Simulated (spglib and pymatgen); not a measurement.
Simulated powder pattern, Cu Kα, λ = 1.54184 Å (kinematic, ideal powder, no thermal factors, no anomalous dispersion; the 14 strongest lines at most, above 1 %, up to 2θ = 90°):

| 2θ (°) | I/Imax (%) |
|---|---|
| 21.81 | 59 |
| 22.16 | 60 |
| 23.69 | 32 |
| 24.90 | 39 |
| 27.05 | 91 |
| 29.26 | 100 |
| 30.36 | 24 |
| 30.76 | 46 |
| 30.93 | 49 |
| 32.32 | 37 |
| 33.01 | 84 |
| 39.39 | 28 |
| 42.76 | 44 |
| 47.51 | 50 |

Which structure gives this pattern?
A. Cs6Ti2O7, P2₁/c (No. 14), a = 7.2194 Å, b = 10.0199 Å, c = 12.1921 Å, α = γ = 90.00°, β = 124.40°
B. BaTiO3, C222₁ (No. 20), a = 5.7768 Å, b = 9.9505 Å, c = 14.0190 Å, α = β = γ = 90.00°
C. Cs2Ti4O9, C2/m (No. 12), a = 20.3480 Å, b = 3.8276 Å, c = 12.1009 Å, α = γ = 90.00°, β = 107.10°
D. CsTi2Cl7, P2₁/m (No. 11), a = 6.4913 Å, b = 11.3702 Å, c = 7.3782 Å, α = γ = 90.00°, β = 92.89°

C, Cs2Ti4O9, C2/m (No. 12), a = 20.3480 Å, b = 3.8276 Å, c = 12.1009 Å, α = γ = 90.00°, β = 107.10°

Other candidates: CsTi2Cl7, DFT-relaxed, Materials Project mp-505663; BaTiO3, DFT-relaxed, Materials Project mp-558125; Cs6Ti2O7, DFT-relaxed, Materials Project mp-770128.

Structure: Materials Project mp-1213715, relaxed with DFT. By spglib and pymatgen, symprec 0.01 Å.
